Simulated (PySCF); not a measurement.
Gas-phase reaction: 2 BF3.NH3 + B2O2 → 6 F + 2 NH3 + 2 B2O

Method: PySCF energies plus ideal-gas RRHO corrections (1 bar). S°(298 K) at PBE0/def2-TZVP differs from the NASA 1993 table for B2O (+19 J/mol/K); whether the harmonic model or the table's entry is off was not settled. † marks an energy on the PBE0/def2-TZVP geometry and frequencies; other levels use their own. MP2 freezes the core. 6-31G* has spherical d functions here. Open shells (unrestricted): F (multiplicity 2, electronic degeneracy 6); the rest are closed-shell singlets. Spin-orbit splitting is ignored; it lowers the true energy and changes the entropy of F. B3LYP is the form with VWN-RPA correlation. Adducts (BF3.NH3) have no counterpoise correction, and HF, PBE, BLYP, B3LYP and PBE0 lack dispersion. BF3.NH3: computed as isolated molecules; such fragments, hydroxides, amides, oligomers or adducts are transient or little studied in the gas. MP2 isn't extrapolated to the basis-set limit; its ΔH°(298 K) is 3911.3 kJ in def2-SVP and 3908.3 kJ in def2-TZVPP. The harmonic model lacks anharmonicity and excited electronic states, which grow with temperature; levels with a mode under 35 cm⁻¹ are left out. Strong static correlation: B2O. Internal rotation in BF3.NH3 is treated as a harmonic vibration of one conformer, which makes the entropy rough. Soft modes under 120 cm⁻¹ make the harmonic entropy rough for B2O.

ΔH° and ΔS° at 298 K: B3LYP/6-31G* 3773 kJ, 964 J/K; HF/6-31G* 2861 kJ, 974 J/K; HF/def2-TZVP† 2797 kJ, 992 J/K; MP2/def2-SVP† 3911 kJ, 992 J/K; MP2/def2-TZVPP† 3908 kJ, 992 J/K; PBE/def2-SVP 4015 kJ, 945 J/K.

Problem. With the heat capacities included, give log10 K (1 bar) at 500, 800, 1200, 1400, 1800 K from B3LYP/6-31G*, HF/6-31G*, HF/def2-TZVP†, MP2/def2-SVP†, MP2/def2-TZVPP†, PBE/def2-SVP.

Solution. 
```tsv
T (K)	B3LYP/6-31G*	HF/6-31G*	HF/def2-TZVP†	MP2/def2-SVP†	MP2/def2-TZVPP†	PBE/def2-SVP
500	-343.5	-247.7	-240.1	-356.5	-356.2	-369.9
800	-195.4	-135.2	-130.2	-203.0	-202.8	-212.3
1200	-113.2	-72.8	-69.3	-117.8	-117.6	-124.9
1400	-89.8	-55.0	-51.9	-93.5	-93.3	-99.9
1800	-58.6	-31.4	-28.8	-61.1	-61.0	-66.8
```
